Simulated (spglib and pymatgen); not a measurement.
```cif
data_CsFeMo2O8
_chemical_formula_sum 'Cs1 Fe1 Mo2 O8'
_space_group_name_H-M_alt 'P-3m1'
_space_group_IT_number 164
_space_group_name_Hall '-P 3 2"'
_cell_length_a 5.79884
_cell_length_b 5.79884
_cell_length_c 8.35253
_cell_angle_alpha 90.000
_cell_angle_beta 90.000
_cell_angle_gamma 120.000
loop_
_atom_site_label
_atom_site_type_symbol
_atom_site_symmetry_multiplicity
_atom_site_Wyckoff_symbol
_atom_site_fract_x
_atom_site_fract_y
_atom_site_fract_z
_atom_site_occupancy
Cs1 Cs 1 b 0.00000 0.00000 0.50000 1
Fe1 Fe 1 a 0.00000 0.00000 0.00000 1
Mo1 Mo 2 d 0.33333 0.66667 0.20767 1
O1 O 2 d 0.33333 0.66667 0.41770 1
O2 O 6 i 0.16165 0.32331 0.14252 1
```

Q: Treat the ions as point charges Cs +1, Fe +3, Mo +6, O -2: what are the Madelung potentials and the lattice sum per formula unit?

A: Ewald energy -620.34 eV per CsFe(MoO4)2 (-59854 kJ/mol). Potentials: Cs (1b) -10.83 V, Fe (1a) -37.43 V, Mo (2d) -57.12 V, O (2d) 24.92 V, O (6i) 27.70 V (zero of potential: the cell average). This is the point-charge term alone, without repulsion, polarisation or covalency.

Structure: Materials Project mp-1104989, relaxed with DFT. Worked out with spglib and pymatgen to 0.01 Å.
